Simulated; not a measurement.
Space group P6/mmm (No. 191); a = 4.035 Å, b = 4.035 Å, c = 3.560 Å, α = 90.00°, β = 90.00°, γ = 120.00°

| atom | site | symmetry | x | y | z |
|---|---|---|---|---|---|
| Zr | 1a | 6/mmm | 0.0000 | 0.0000 | 0.0000 |
| Si | 2d | -6m2 | 0.3333 | 0.6667 | 0.5000 |

Q: Expand the sites to the full conventional cell.

A: 3 atoms, in fractional coordinates:

```
atom       x       y       z
----  ------  ------  ------
Zr    0.0000  0.0000  0.0000
Si    0.3333  0.6667  0.5000
Si    0.6667  0.3333  0.5000
```

Cell and atoms are relaxed ones (PBE, not spin-polarised, no dispersion term). The cell is a decorated prototype, which may or may not be a known phase. Analysis: spglib and pymatgen, 0.01 Å.
